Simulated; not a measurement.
## A self-consistent single point of TiAl (P1, 2 atoms in the cell) with the unnamed code

Computed with PBE, PAW files (plane waves; the unnamed code).

The input file:

Input for the unnamed code:
```yaml
# TiAl
crystal:
  lattice:
    - [2.81075000, 0.00000000, 0.00000000]
    - [0.00000000, 2.81075000, 0.00000000]
    - [0.00000000, 0.00000000, 4.06642000]
  atoms:
    - { symbol: Ti, position: [0.49751800, 0.49328800, 0.50360000] }
    - { symbol: Al, position: [0.00248200, 0.00671200, -0.00360000] }
kpoints:
  mp_grid:
    grid: [8, 8, 6]
    shift: [0.5, 0.5, 0.5]
hamiltonian:
  xc: pbe
  pseudopotentials:
    paw: { folder: ./paw }
    kind: paw
scf:
  occupations:
    method: cold
    width: 0.2 eV
output:
  forces: true
  eigenvalues: true
  stress: true
```

The program printed (abridged):

```
WARN basis.ecutwfc = 420 eV, the default
Pseudopotentials: kind: paw
Pseudopotential: Ti, paw, valence charge 12
Pseudopotential: Al, paw, valence charge 3
Crystal: 2 atoms, lattice volume = 32.126 Å³
Basis set: ecut = 420 eV, 649 PW (Γ), exchange–correlation on 40×40×60 points (8 copies of the dense FFT grid, shifted against one another)
Bands: 12, of which v1, the nominal top of the filled ones, is band 8 counted from 1 (7 counted from 0)
Symmetry: 1 space group operations
Space group: P1 (ITA 1), of the structure as read, at distance tolerance 3.2e-5 Å
k-points: 192 of 384 (time reversal used)
Initial density: superposition of atomic densities (chi_scale 0.1, normalization cell, long waves kept (reshape's long-wave potential 0.00 eV rms))
Initial wavefunctions: pseudopotential atomic-orbital guess
Eigensolver: davidson
Functional: x = pbe(κ = 0.804, μ = 0.2195149727645171), c = pbe(β = 0.06672455060314922)
SCF iter   1: F=—  HF=-3038.201279 eV  |F-HF|=—  |Δ(HF+E_count)|=         —  Δρ=4.34e-2  dr2=5.91e-1  ethr=3.10e-3  ⟨swp⟩=4.9  Hψ=11637  notcnv=0
all-band conjugate gradients solve this SCF's bands
preconditioner: auto → none
SCF iter   2: F=—  HF=-3038.062986 eV  |F-HF|=—  |Δ(HF+E_count)|=   1.38e-1  S|Δr|=    0.00e0  Δρ=2.34e-2  dr2=2.11e-1  ethr=3.10e-3  ⟨swp⟩=2.0  Hψ=4620  notcnv=0  defer=12
SCF iter   3: F=—  HF=-3037.979932 eV  |F-HF|=—  |Δ(HF+E_count)|=   8.31e-2  S|Δr|=    0.00e0  Δρ=3.18e-3  dr2=5.45e-3  ethr=1.41e-3  ⟨swp⟩=2.0  Hψ=3804  notcnv=0  defer=12
SCF iter   4: F=—  HF=-3037.978517 eV  |F-HF|=—  |Δ(HF+E_count)|=   1.42e-3  S|Δr|=    0.00e0  Δρ=9.44e-4  dr2=4.42e-4  ethr=3.64e-5  ⟨swp⟩=2.1  Hψ=3776  notcnv=0  defer=12
SCF iter   5: F=—  HF=-3037.978427 eV  |F-HF|=—  |Δ(HF+E_count)|=   8.94e-5  S|Δr|=    0.00e0  Δρ=3.62e-4  dr2=1.07e-4  ethr=2.95e-6  ⟨swp⟩=2.0  Hψ=2948  notcnv=0  defer=12
SCF iter   6: F=—  HF=-3037.978399 eV  |F-HF|=—  |Δ(HF+E_count)|=   2.78e-5  S|Δr|=    0.00e0  Δρ=5.96e-5  dr2=6.92e-7  ethr=7.11e-7  ⟨swp⟩=2.0  Hψ=2892  notcnv=0  defer=12
SCF iter   7: F=—  HF=-3037.978356 eV  |F-HF|=—  |Δ(HF+E_count)|=   4.31e-5  S|Δr|=    0.00e0  Δρ=1.26e-5  dr2=3.70e-8  ethr=6.67e-10  ⟨swp⟩=5.2  Hψ=10307  notcnv=0
SCF iter   8: F=-3037.978356 eV  HF=-3037.978356 eV  |F-HF|=1.28e-10  |Δ(HF+E_count)|=   2.57e-8  S|Δr|=    0.00e0  Δρ=1.51e-6  dr2=3.38e-10  ethr=2.46e-10  ⟨swp⟩=2.0  Hψ=7090  notcnv=0
SCF 1 converged in 8 iterations: F = -3037.978356 eV  dr2 = 3.38e-10
SCF converged after 8 iterations
Stability not checked (fill_not_monotonic)
Free energy (F): -3037.978356 eV
Harris-Foulkes:  -3037.978356 eV  (|F-HF|=1.28e-10)
Internal energy: -3037.983571 eV  (E = F + TS)
E sigma→0 (E₀):  -3037.980094 eV
Entropy (-TS):   0.005214 eV (2.607 meV/atom)
Fermi energy:    11.099983 eV
Step filling:    the computed levels leave a gap of 0.0009 eV = 0.0 smearing widths
--- Per-component energies (eV) ---
  E_band       = -163.342380
  E_kinetic    = 304.795472
  E_local      = -1133.005025  (includes V_loc(G=0)·N_el)
  E_nonlocal   = 71.492603
  E_hartree    = 473.221389
  E_xc         = -154.460560
  E_vxc        = -175.442887  (∫ρ·V_xc dr)
  E_paw        = -1512.002896  (= ΣΔE_a)
  E_vpaw       = -177.625223  (= ΣTr[D̂ρ^β])
  E_aug_tail   = -0.000080  (compensation charges beyond the density's cutoff)
  E_ewald      = -1088.024473
  E_smearing   = 0.005214  (= −TS)
  E_closure    = 0.000000  (closes the sum)
  Σ components = -3037.978356   (vs F -3037.978356, Δ=0.00e0)
--- Forces (eV/Å), atoms counted from 1 ---
  atom   1  Ti     0.06269730     0.16918481    -0.17453439
  atom   2  Al    -0.06269691    -0.16918401     0.17452868
  max |Σ_I F_I| component: 5.71e-6 eV/Å
--- Stress (GPa, compression-positive) ---
        1.012384       0.018479      -0.034614
        0.018479       0.992849      -0.093389
       -0.034614      -0.093389       1.760677
  P = ⅓ Tr σ = 1.2553 GPa (12.553 kbar)
  The stress holds the Pulay correction. Without it, at fixed plane waves, as pw.x and ABINIT print it: P = 1.2124 GPa
--- Band table (eV; the first three rows and the last of 192) ---
  k-point 0: bands = ["-45.4952", "-21.9156", "-21.4707", "-21.4684", "2.1899", "8.9797", "10.2912", "10.7257", "13.1188", "13.4934", "14.2793", "17.4827"]
  k-point 1: bands = ["-45.4949", "-21.9230", "-21.4704", "-21.4681", "2.6637", "7.5453", "10.3718", "11.3015", "12.9051", "13.1907", "14.2916", "18.3676"]
  k-point 2: bands = ["-45.4946", "-21.9304", "-21.4701", "-21.4679", "3.3808", "6.2037", "10.4587", "11.6809", "12.7079", "12.8992", "14.3020", "18.4878"]
  k-point 191: bands = ["-45.4385", "-21.9274", "-21.8595", "-21.4280", "5.6081", "7.6066", "9.4386", "10.8292", "12.7611", "13.3389", "15.0035", "15.8555"]
```

The run converged in 8 iterations.

The starting cell comes from a database of computed structures (which also holds hypothetical and non-ambient phases and stackings), without a prior relaxation at this level. Its atoms were displaced at random from the sites of space group no. 123. Spin polarisation is off. The unnamed code's pressure includes its estimate of the finite-basis (Pulay) stress.
